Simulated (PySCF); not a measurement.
p-xylylene (C8H8), SMILES C=c1ccc(=C)cc1. Heavy atoms are numbered as in [CH2:1]=[c:2]1[cH:3][cH:4][c:5](=[CH2:6])[cH:7][cH:8]1. Hydrogens are named by the atom that carries them.

Geometry: B3LYP-D3(BJ)/def2-SVP.

Method: r2SCAN/def2-TZVP (PySCF).

ESP charges are fitted to the potential on shells at 1.4 to 2.0 van der Waals radii. Atomic charges (e), one atom of each kind:

```tsv
atom	meta-Löwdin	ESP fit	IAO
C1 (CH2)	…	-0.62	-0.33
C2	…	0.38	0.02
C3 (CH)	-0.12	-0.26	-0.15
H on C1	…	0.21	0.15
H on C3	0.12	0.16	0.15
```

Question: Some entries are withheld; supply them. (Estimate from the structure and the level; the computed values follow.)

Answer: 
- C1 (CH2), meta-Löwdin: -0.28
- C2, meta-Löwdin: 0.03
- H on C1, meta-Löwdin: 0.12

Question: Give the Mayer and Wiberg (Löwdin basis) orders of the bonds. (Estimate from the structure and the level; the computed values follow.)

Answer: 
```
bond   Mayer  Wiberg
-----  -----  ------
C1–C2   1.60    1.86
C2–C3   1.05    1.23
C3–C4   1.76    1.86
C4–C5   1.05    1.23
C5–C6   1.60    1.86
C5–C7   1.05    1.23
C2–C8   1.05    1.23
C7–C8   1.76    1.86
```
